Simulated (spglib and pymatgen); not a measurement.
Ba3Sb4O: one structure

An unreduced description of a crystal follows.

```
CELL_PARAMETERS angstrom
    -12.08220    13.03622    12.12258
     -4.98625     0.00000    12.12258
     12.08220     0.00000   -12.12258
ATOMIC_POSITIONS crystal
  Ba 0.00121 0.74117 0.31942
  Ba 0.32501 0.68827 0.65742
  Ba 0.31931 0.86427 0.05922
  Ba 0.81931 0.69907 0.33682
  Ba 0.53221 0.32217 0.47142
  Ba 0.70841 0.18827 0.04082
  Ba 0.50121 0.82217 0.44042
  Ba 0.71411 0.36427 0.45402
  Ba 0.20841 0.37507 0.13342
  Ba 0.82501 0.87507 0.75002
  Ba 0.03221 0.24117 0.35042
  Ba 0.21411 0.19907 0.73162
  O  0.85271 0.27797 0.14842
  O  0.18071 0.77797 0.47642
  O  0.68071 0.78537 0.64242
  O  0.35271 0.28537 0.31442
  Sb 0.28701 0.80417 0.34622
  Sb 0.11071 0.82207 0.96482
  Sb 0.61071 0.74127 0.01402
  Sb 0.42241 0.36567 0.19952
  Sb 0.99811 0.49627 0.82792
  Sb 0.11101 0.69767 0.59132
  Sb 0.03531 0.99627 0.86512
  Sb 0.61101 0.86567 0.38812
  Sb 0.92241 0.19767 0.40272
  Sb 0.74641 0.30417 0.80562
  Sb 0.42271 0.24127 0.82602
  Sb 0.92271 0.32207 0.77682
  Sb 0.53531 0.56707 0.96292
  Sb 0.49811 0.06707 0.92572
  Sb 0.78701 0.75917 0.98522
  Sb 0.24641 0.25917 0.44462
```

Question: Reduce this cell to its standard setting and name the space group.

Answer: Monoclinic, point group 2/m, Pearson symbol mP32; the primitive cell holds 32 atoms. Sites, in one of the equivalent choices of origin:

Space group P2₁/c (No. 14); a = 7.0959 Å, b = 13.0362 Å, c = 13.1080 Å, α = 90.00°, β = 112.36°, γ = 90.00°

```tsv
atom	site	symmetry	x	y	z
Ba	4e	1	0.1895	0.2655	0.0200
Ba	4e	1	0.7963	0.0583	0.0471
Ba	4e	1	0.3888	0.0526	0.2786
Sb	4e	1	0.0695	0.4797	0.1580
Sb	4e	1	0.7254	0.3440	0.0650
Sb	4e	1	0.3516	0.3443	0.3144
Sb	4e	1	0.7011	0.2686	0.2635
O	4e	1	0.1670	0.0860	0.0793
```

The structure is the DFT-relaxed one (GGA, GGA+U or r2SCAN) of Materials Project entry mp-555414. Worked out with spglib and pymatgen to 0.01 Å.
